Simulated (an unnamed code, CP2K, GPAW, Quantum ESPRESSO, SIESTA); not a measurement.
## One structure in several programs: Sr2Si3Ni (P1, 6 atoms in the cell)

Self-consistent single point.

```yaml
crystal:
  lattice:
    - [4.08263, 0.00000, 0.00000]
    - [-2.04131, 3.53566, 0.00000]
    - [0.00000, 0.00000, 9.33011]
  atoms:
    - { symbol: Sr, position: [0.34445, 0.65627, 0.23822] }
    - { symbol: Sr, position: [0.33786, 0.68801, 0.76913] }
    - { symbol: Si, position: [0.64975, 0.34153, 0.49019] }
    - { symbol: Si, position: [0.94964, 0.97239, 0.99550] }
    - { symbol: Si, position: [0.01984, 0.00806, 0.49820] }
    - { symbol: Ni, position: [0.69846, 0.33374, 0.00877] }
```

Shared settings, as the unnamed code writes them: kpoints.mp_grid.grid = 6 6 2; scf.occupations.method = gaussian; scf.occupations.width = 0.2 eV. Potentials and cutoffs stand in the table.

```csv
code,model,pressure (GPa),largest force (eV/Å),cutoff
GPAW,"PBEsol, GPAW PAW datasets PBEsol (made by gpaw-setup)",-0.43,1.713,850 eV
unnamed code,"PBEsol, PAW files made with PBE",-0.85,1.694,default
CP2K,"PBEsol, GPW, DZVP-MOLOPT-SR-GTH basis, GTH-PBE potentials (GTH_POTENTIALS)",-0.03,1.714,grid 600 Ry
Quantum ESPRESSO,"PBEsol, SSSP 1.1.2 precision (PBE) pseudopotentials",-0.73,1.703,65 Ry
SIESTA,"GGA PBEsol, numerical atomic orbitals DZP, PseudoDojo PBEsol standard norm-conserving potentials (rewritten from UPF to PSML)",3.55,1.867,grid 300 Ry
```

Size of the force on each atom (eV/Å): Sizes of forces hide their directions.

| code | Sr1 | Sr2 | Si3 | Si4 | Si5 | Ni6 |
|---|---|---|---|---|---|---|
| GPAW | 0.302 | 0.534 | 1.713 | 1.472 | 1.630 | 1.124 |
| unnamed code | 0.298 | 0.524 | 1.694 | 1.421 | 1.612 | 1.074 |
| CP2K | 0.315 | 0.536 | 1.714 | 1.498 | 1.632 | 1.136 |
| Quantum ESPRESSO | 0.298 | 0.527 | 1.703 | 1.425 | 1.622 | 1.079 |
| SIESTA | 0.452 | 1.156 | 1.867 | 1.802 | 1.761 | 1.353 |

On the unnamed code's run: spin polarisation is off.

The spread over the programs that give each value: pressure within 4.40 GPa; largest force within 0.173 eV/Å.

CP2K and SIESTA use small atom-centred bases, whose incompleteness enters pressures, forces and empty levels differently from a plane-wave cutoff. The unnamed code's pressure is given at a fixed set of plane waves, as the other plane-wave codes print theirs. In the pressure, SIESTA (by 4.28) lies more than 1 GPa from the median of the plane-wave programs. In the force vectors, SIESTA (by 0.652) lies more than 0.08 eV/Å from the median of the plane-wave programs.

The shared mesh is coarse (it stands for a supercell whose shortest vector is 19 Å), so the values are not converged in it.

The starting cell comes from a database of computed structures (which also holds hypothetical and non-ambient phases and stackings), without a prior relaxation at this level. Its atoms were displaced at random from the sites of space group no. 187.

Keys are those of the unnamed code.
